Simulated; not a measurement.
SiRh$_{2}$ structure problem

An unreduced description of a crystal follows.

```cif
data_Rh4Si2
_chemical_formula_sum 'Rh4 Si2'
_space_group_name_H-M_alt 'P 1'
_space_group_IT_number 1
_cell_length_a 7.99827
_cell_length_b 7.04588
_cell_length_c 5.94278
_cell_angle_alpha 32.495
_cell_angle_beta 42.012
_cell_angle_gamma 28.246
loop_
_space_group_symop_operation_xyz
  'x, y, z'
loop_
_atom_site_label
_atom_site_type_symbol
_atom_site_fract_x
_atom_site_fract_y
_atom_site_fract_z
_atom_site_occupancy
Rh1 Rh 0.40535 0.04588 0.66183 1
Rh2 Rh 0.40535 0.54588 0.79912 1
Rh3 Rh 0.90535 0.04588 0.43641 1
Rh4 Rh 0.90535 0.54588 0.29912 1
Si1 Si 0.90535 0.04588 0.05196 1
Si2 Si 0.40535 0.04588 0.04628 1
```

**Question.** Determine the space group and list the independent atoms.

**Answer.** Tetragonal, point group 4/mmm, Pearson symbol tP6; the primitive cell holds 6 atoms. Sites, in one of the equivalent choices of origin:

Space group P4/nmm, origin choice 1 (No. 129); a = b = 3.7852 Å, c = 5.9428 Å, α = β = γ = 90.00°

| atom | site | symmetry | x | y | z |
|---|---|---|---|---|---|
| Rh | 2a | -4m2 | 0.0000 | 0.0000 | 0.0000 |
| Rh | 2c | 4mm | 0.5000 | 0.0000 | 0.3627 |
| Si | 2c | 4mm | 0.0000 | 0.5000 | 0.2528 |

The structure was relaxed: PBE, not spin-polarised, no dispersion term. These elements were put into this structure type; it need not be a real phase. (spglib and pymatgen; tolerance 0.01 Å.)
